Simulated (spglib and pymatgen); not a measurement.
An unreduced description of a crystal follows.

```xyz
28
Lattice="9.3869 2.7094 -3.9840 -15.2022 10.7347 1.1252 -12.3377 13.9948 4.6779" Properties=species:S:1:pos:R:3 pbc="T T T"
S     -9.3320    19.2344     0.3844
S     -2.5065    15.5573     0.1157
S     -6.4312    11.7404     1.4476
S     -9.4613    14.3191    -1.3304
S      2.7222     8.2310    -1.7972
S     -5.9679    13.7420     1.5584
S    -14.7425    21.1328     0.9235
S     -8.1367    15.5209    -0.3181
S    -10.6566    18.0325    -0.6280
S    -10.6850    13.3580     0.0011
S    -11.5306     9.9740     1.4019
S    -15.9798    16.1714     2.5962
S    -17.2862    22.7042     2.2980
S    -10.8940     8.1398     0.7399
S     -8.2854    11.4346     2.2506
S     -6.3133    14.5877    -0.2741
S    -11.6521    15.6016     2.1911
S    -12.7119    14.6834     3.6892
S    -17.4952    17.4860     3.0368
S    -16.6496    20.8701     1.6361
S     -7.0101     6.3674     0.3543
S     -6.5468     8.3690     0.4651
S     -4.0508    12.4207    -1.8695
S    -12.2004    14.6727     0.4417
S     -0.2661     5.4260    -1.7765
S     -4.6926     8.6748    -0.3379
S     -1.0846     7.2614    -2.1870
S     -1.3259     4.5078    -0.2785
```

Problem. Determine the space group and list the independent atoms.

Solution. Triclinic, point group -1, Pearson symbol aP28; the primitive cell holds 28 atoms. Sites, in one of the equivalent choices of origin:

Space group P-1 (No. 2); a = 5.609 Å, b = 9.982 Å, c = 14.838 Å, α = 95.39°, β = 99.99°, γ = 100.17°

| atom | site | symmetry | x | y | z |
|---|---|---|---|---|---|
| S | 2i | 1 | 0.0744 | 0.4311 | 0.7197 |
| S | 2i | 1 | 0.5940 | 0.0515 | 0.6747 |
| S | 2i | 1 | 0.6789 | 0.3713 | 0.0782 |
| S | 2i | 1 | 0.2833 | 0.6708 | 0.5236 |
| S | 2i | 1 | 0.9938 | 0.2991 | 0.0647 |
| S | 2i | 1 | 0.2069 | 0.4308 | 0.8575 |
| S | 2i | 1 | 0.1046 | 0.8000 | 0.5912 |
| S | 2i | 1 | 0.0973 | 0.0187 | 0.8886 |
| S | 2i | 1 | 0.5314 | 0.1719 | 0.7843 |
| S | 2i | 1 | 0.0520 | 0.1796 | 0.1687 |
| S | 2i | 1 | 0.3447 | 0.4146 | 0.6444 |
| S | 2i | 1 | 0.4700 | 0.0593 | 0.8895 |
| S | 2i | 1 | 0.4833 | 0.3937 | 0.3745 |
| S | 2i | 1 | 0.7299 | 0.0049 | 0.4212 |

Coordinates from mp-561513 of the Materials Project (computed, not measured). By spglib and pymatgen, symprec 0.01 Å.
